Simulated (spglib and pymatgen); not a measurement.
Total pair distribution g(r) of the ideal crystal, all pairs weighted alike, broadened by a Gaussian of σ = 0.08 Å:

(r (Å), g(r)): (2.3, 0.00); (2.4, 0.01); (2.5, 0.45); (2.6, 3.71); (2.7, 6.48); (2.8, 2.38); (2.9, 0.33); (3.0, 1.63); (3.1, 3.70); (3.2, 1.77); (3.3, 0.18); (3.4, 0.00); (3.5, 0.00); (3.6, 0.00); (3.7, 0.00); (3.8, 0.00); (3.9, 0.00); (4.0, 0.00); (4.1, 0.01); (4.2, 0.22); (4.3, 1.95); (4.4, 3.68); (4.5, 1.46); (4.6, 0.12); (4.7, 0.00); (4.8, 0.00); (4.9, 0.04); (5.0, 0.94); (5.1, 4.45); (5.2, 4.54); (5.3, 1.93); (5.4, 1.63); (5.5, 0.52); (5.6, 0.04); (5.7, 0.00); (5.8, 0.00); (5.9, 0.00); (6.0, 0.03)

Q: Pick the candidate that matches the pair distribution.
(A) Li2O, Fm-3m (No. 225), a = b = c = 4.6537 Å, α = β = γ = 90.00°
(B) LiBr, Fm-3m (No. 225), a = b = c = 5.4454 Å, α = β = γ = 90.00°
(C) Li3Au, Fm-3m (No. 225), a = b = c = 6.2134 Å, α = β = γ = 90.00°

A: C, Li3Au, Fm-3m (No. 225), a = b = c = 6.2134 Å, α = β = γ = 90.00°

Other candidates: LiBr, DFT-relaxed, Materials Project mp-23259; Li2O, DFT-relaxed, Materials Project mp-1960.

Structure: Materials Project mp-11247, relaxed with DFT. Analysis: spglib and pymatgen, 0.01 Å.
